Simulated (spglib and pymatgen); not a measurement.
An unreduced description of a crystal follows.

```yaml
crystal:
  lattice:
    - [-5.55750, -5.55750, 0.00000]
    - [0.00000, 0.00000, 11.11501]
    - [5.55750, 11.11501, 5.55750]
  atoms:
    - { symbol: Cd, position: [0.78552, 0.48020, 0.19971] }
    - { symbol: Cd, position: [0.28552, 0.73020, 0.19971] }
    - { symbol: S, position: [0.55144, 0.86316, 0.19971] }
    - { symbol: S, position: [0.05144, 0.34724, 0.19971] }
    - { symbol: S, position: [0.98776, 0.87908, 0.66787] }
    - { symbol: S, position: [0.51960, 0.34724, 0.19971] }
    - { symbol: S, position: [0.01960, 0.86316, 0.19971] }
    - { symbol: S, position: [0.08328, 0.33132, 0.73155] }
    - { symbol: S, position: [0.48776, 0.86316, 0.66787] }
    - { symbol: S, position: [0.58328, 0.34724, 0.73155] }
    - { symbol: Tm, position: [0.03552, 0.10520, 0.69971] }
    - { symbol: Tm, position: [0.03552, 0.10520, 0.19971] }
    - { symbol: Tm, position: [0.53552, 0.60520, 0.69971] }
    - { symbol: Tm, position: [0.53552, 0.10520, 0.19971] }
```

**Question.** Determine the space group and list the independent atoms.

**Answer.** Cubic, point group m-3m, Pearson symbol cF56, spinel structure; the primitive cell holds 14 atoms. Sites, in one of the equivalent choices of origin:

Space group Fd-3m, origin choice 1 (No. 227); a = b = c = 11.115 Å, α = β = γ = 90.00°

| atom | site | symmetry | x | y | z |
|---|---|---|---|---|---|
| Tm | 16c | .-3m | 0.1250 | 0.1250 | 0.1250 |
| Cd | 8b | -43m | 0.5000 | 0.5000 | 0.5000 |
| S | 32e | .3m | 0.3670 | 0.3670 | 0.3670 |

Coordinates from mp-4324 of the Materials Project (computed, not measured). (spglib and pymatgen; tolerance 0.01 Å.)
